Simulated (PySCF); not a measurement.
B3LYP has the VWN-RPA correlation part, as in Gaussian. 

Computed with B3LYP-D3(BJ)/def2-TZVP // PBE0-D4/def2-TZVP (PySCF).

```python
import json, numpy as np
from pyscf import gto, dft
from fastk import lowrank_exchange
atoms = """
Si    -2.121025     0.130141    -0.144933
Al     0.027123    -0.499917     0.871581
Si     2.125865     0.074208    -0.271873
H     -3.204747    -0.858567     0.121065
H     -2.570149     1.438458     0.418636
H     -2.015976     0.303415    -1.621464
H      0.036387    -1.241977     2.278944
H      3.357573    -0.365746     0.441276
H      2.215173     1.552627    -0.458214
H      2.149776    -0.532643    -1.635015
"""
def scf(charge, spin, dm0=None):
    mol = gto.M(atom=atoms, basis='def2-tzvp', ecp={}, charge=charge, spin=spin, verbose=4, max_memory=3780)
    mf = dft.KS(mol, xc='b3lyp').density_fit(auxbasis="def2-universal-jkfit")
    mf.disp = 'd3bj'
    mf.grids.level = 3
    mf.conv_tol = 1e-8
    mf.max_cycle = 60
    mf.kernel(dm0)
    if not mf.converged:
        mf = mf.newton().run(mf.mo_coeff, mf.mo_occ).undo_soscf()
    return mf
mf = scf(0, 0)
lowrank_exchange(mf)  # same exchange matrices as the stock routine, built faster for response steps
e, occ = np.ravel(mf.mo_energy), np.ravel(mf.mo_occ)
ev = 27.211386245988
occupied, empty = np.sort(e[occ > 0]) * ev, np.sort(e[occ == 0]) * ev
print("highest occupied levels (eV):", np.round(occupied[-6:], 3))
print("lowest empty levels (eV):", np.round(empty[:6], 3))
res = dict(converged=bool(mf.converged), energy=mf.e_tot, dispersion=float(mf.get_dispersion()) if mf.do_disp() else 0.0, nlc=bool(mf.do_nlc()), nao=mf.mol.nao, cycles=mf.cycles,
           occupied=occupied[-8:].tolist(), empty=empty[:8].tolist(), dipole=mf.dip_moment().tolist(), s2=float(mf.spin_square()[0]),
           mulliken=mf.mulliken_pop(verbose=3)[1].tolist(), meta_lowdin=mf.mulliken_meta(verbose=3)[1].tolist())
mf.grids = dft.gen_grid.Grids(mf.mol).set(level=1).build()  # coarser grid for the response steps
for singlet, n in ((True, 6), (False, 3)):
    td = mf.TDA(); td.singlet = singlet; td.nstates = n; td.conv_tol = 1e-4; td.kernel(); td.analyze(verbose=3)
    res["singlets" if singlet else "triplets"] = dict(e=(td.e * ev).tolist(), converged=np.ravel(td.converged).tolist(), f=td.oscillator_strength().tolist() if singlet else None)
json.dump(res, open("result.json", "w"))
```

Output (fastk is a local helper that only speeds up exchange builds; the second block of atomic charges is the meta-Löwdin one):

```
nuclear repulsion = 165.645630522821
number of shells = 67
number of NR pGTOs = 245
number of NR cGTOs = 153
basis = def2-tzvp
ecp = {}

******** <class 'pyscf.df.df_jk.DFRKS'> ********
method = DFRKS
initial guess = minao
damping factor = 0
level_shift factor = 0
DIIS = <class 'pyscf.scf.diis.CDIIS'>
diis_start_cycle = 1
diis_space = 8
diis_damp = 0
SCF conv_tol = 1e-08
SCF conv_tol_grad = None
SCF max_cycles = 60
direct_scf = False
XC library pyscf.dft.libxc version 7.1.2
    S. Lehtola, C. Steigemann, M. J. T. Oliveira, and M. A. L. Marques,  SoftwareX 7, 1–5 (2018)
XC functionals = b3lyp
    P. J. Stephens, F. J. Devlin, C. F. Chabalowski, and M. J. Frisch,  J. Phys. Chem. 98, 11623 (1994)
radial grids:
    Treutler-Ahlrichs [JCP 102, 346 (1995); DOI:10.1063/1.469408] (M4) radial grids

becke partition: Becke, JCP 88, 2547 (1988); DOI:10.1063/1.454033
grids dens level: 3
symmetrized grids: False
small_rho_cutoff = 0
Initial guess from minao.
tot grids = 126200
******** <class 'pyscf.df.df.DF'> ********
auxbasis = def2-universal-jkfit
Calc dispersion correction with DFTD3.
Parameters: xc=b3lyp, version=d3bj, atm=False
init E= -825.340556161014
  HOMO = -0.259245427734204  LUMO = -0.107032229699938  gap/eV = 4.14193
cycle= 1 E= -825.690755713664  delta_E= -0.35  |g|= 0.205  |ddm|= 2.23
  HOMO = -0.267482468383264  LUMO = -0.108382894447194  gap/eV = 4.32932
cycle= 2 E= -825.697686921456  delta_E= -0.00693  |g|= 0.133  |ddm|= 0.363
  HOMO = -0.255811923185316  LUMO = -0.0895410857139041  gap/eV = 4.52446
cycle= 3 E= -825.703136713197  delta_E= -0.00545  |g|= 0.0268  |ddm|= 0.178
  HOMO = -0.261036311737998  LUMO = -0.0945283179704415  gap/eV = 4.53091
cycle= 4 E= -825.703356365172  delta_E= -0.00022  |g|= 0.00315  |ddm|= 0.0284
  HOMO = -0.260468315086579  LUMO = -0.0939514825348695  gap/eV = 4.53115
cycle= 5 E= -825.703359775076  delta_E= -3.41e-06  |g|= 0.00112  |ddm|= 0.0049
  HOMO = -0.260608526013735  LUMO = -0.0940459791601658  gap/eV = 4.53240
cycle= 6 E= -825.703360164032  delta_E= -3.89e-07  |g|= 0.00013  |ddm|= 0.00109
  HOMO = -0.260581475522269  LUMO = -0.0940377908884908  gap/eV = 4.53188
cycle= 7 E= -825.703360170069  delta_E= -6.04e-09  |g|= 3.75e-05  |ddm|= 0.000205
  HOMO = -0.260582983283602  LUMO = -0.0940335883408956  gap/eV = 4.53204
Extra cycle  E= -825.703360170223  delta_E= -1.55e-10  |g|= 3.38e-05  |ddm|= 8.57e-05
converged SCF energy = -825.703360170223
highest occupied levels (eV): [-9.614 -9.586 -9.502 -9.466 -7.867 -7.091]
lowest empty levels (eV): [-2.559 -0.389 -0.063  0.203  0.521  1.015]
Calc dispersion correction with DFTD3.
Parameters: xc=b3lyp, version=d3bj, atm=False
Dipole moment(X, Y, Z, Debye):  0.05686, -0.24220,  0.27122
 ** Mulliken atomic charges  **
charge of    0Si =      0.00462
charge of    1Al =      0.37678
charge of    2Si =      0.00810
charge of    3H =     -0.04661
charge of    4H =     -0.04956
charge of    5H =     -0.04649
charge of    6H =     -0.10479
charge of    7H =     -0.04591
charge of    8H =     -0.04822
charge of    9H =     -0.04791
 ** Mulliken atomic charges  **
charge of    0Si =      0.13171
charge of    1Al =      0.33814
charge of    2Si =      0.13223
charge of    3H =     -0.07805
charge of    4H =     -0.07619
charge of    5H =     -0.08156
charge of    6H =     -0.13099
charge of    7H =     -0.07968
charge of    8H =     -0.07766
charge of    9H =     -0.07796
tot grids = 36480

******** <class 'pyscf.tdscf.rks.TDA'> for <class 'pyscf.df.df_jk.DFRKS'> ********
nstates = 6 singlet
deg_eia_thresh = 1.000e-03
wfnsym = None
conv_tol = 0.0001
eigh lindep = 1e-12
eigh level_shift = 0
eigh max_cycle = 100

Excitation energies (eV)
[3.55215924 4.28566201 5.95309042 6.0772819  6.15898623 6.19868539]

** Singlet excitation energies and oscillator strengths **
Excited State   1:      3.55216 eV    349.04 nm  f=0.0000
Excited State   2:      4.28566 eV    289.30 nm  f=0.0055
Excited State   3:      5.95309 eV    208.27 nm  f=0.0398
Excited State   4:      6.07728 eV    204.01 nm  f=0.0049
Excited State   5:      6.15899 eV    201.31 nm  f=0.0410
Excited State   6:      6.19869 eV    200.02 nm  f=0.0071

******** <class 'pyscf.tdscf.rks.TDA'> for <class 'pyscf.df.df_jk.DFRKS'> ********
nstates = 3 triplet
deg_eia_thresh = 1.000e-03
wfnsym = None
conv_tol = 0.0001
eigh lindep = 1e-12
eigh level_shift = 0
eigh max_cycle = 100

Excitation energies (eV)
[2.99837294 3.74433949 5.07414999]

** Triplet excitation energies and oscillator strengths **
Excited State   1:      2.99837 eV    413.50 nm  f=0.0000
Excited State   2:      3.74434 eV    331.12 nm  f=0.0000
Excited State   3:      5.07415 eV    244.34 nm  f=0.0000
```

Cost: around 70 core-seconds (rough).
